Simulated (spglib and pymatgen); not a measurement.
Space group P6₃/mmc (No. 194); a = b = 3.5821 Å, c = 11.2536 Å, α = β = 90.00°, γ = 120.00°

| atom | site | symmetry | x | y | z |
|---|---|---|---|---|---|
| Y | 2a | -3m. | 0.0000 | 0.0000 | 0.0000 |
| Mn | 2c | -6m2 | 0.3333 | 0.6667 | 0.2500 |
| O | 4f | 3m. | 0.3333 | 0.6667 | 0.0845 |
| O | 2b | -6m2 | 0.0000 | 0.0000 | 0.2500 |

Task: Describe the stacking of atomic layers parallel to (110) and the surface mesh of an ideal cut.

Result: Surface mesh 6.204 Å × 11.254 Å, angle 90.0°, area 69.82 Å². The stacking repeats (up to a lateral shift) every 1.791 Å. Layers (atoms within 0.1 Å grouped), per mesh:

```csv
layer,height (Å),atoms,gap to next (Å)
1,0.00,O6 Y2 Mn2,1.79
```

Structure: Materials Project mp-19227, relaxed with DFT. Worked out with spglib and pymatgen to 0.01 Å.
